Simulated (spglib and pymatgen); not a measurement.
```
NaTl3F6
1.0
    0.00000     4.37470     4.37470
    4.37470     0.00000     4.37470
    4.37470     4.37470     0.00000
Na Tl F
1 3 6
Direct
  0.00000   0.00000   0.00000
  0.25000   0.25000   0.25000
  0.75000   0.75000   0.75000
  0.50000   0.50000   0.50000
  0.74731   0.25269   0.25269
  0.25269   0.74731   0.74731
  0.25269   0.74731   0.25269
  0.74731   0.25269   0.74731
  0.25269   0.25269   0.74731
  0.74731   0.74731   0.25269
```

Task: Find the space group, the conventional cell and the occupied Wyckoff positions.

Result: Cubic, point group m-3m, Pearson symbol cF40; the primitive cell holds 10 atoms. Sites, in one of the equivalent choices of origin:

Space group Fm-3m (No. 225); a = 8.7494 Å, b = 8.7494 Å, c = 8.7494 Å, α = 90.00°, β = 90.00°, γ = 90.00°

```tsv
atom	site	symmetry	x	y	z
Na	4a	m-3m	0.0000	0.0000	0.0000
Tl	8c	-43m	0.2500	0.2500	0.2500
Tl	4b	m-3m	0.5000	0.5000	0.5000
F	24e	4m.m	0.0000	0.0000	0.2527
```

The structure is the DFT-relaxed one (GGA, GGA+U or r2SCAN) of Materials Project entry mp-1206562. Analysis: spglib and pymatgen, 0.01 Å.
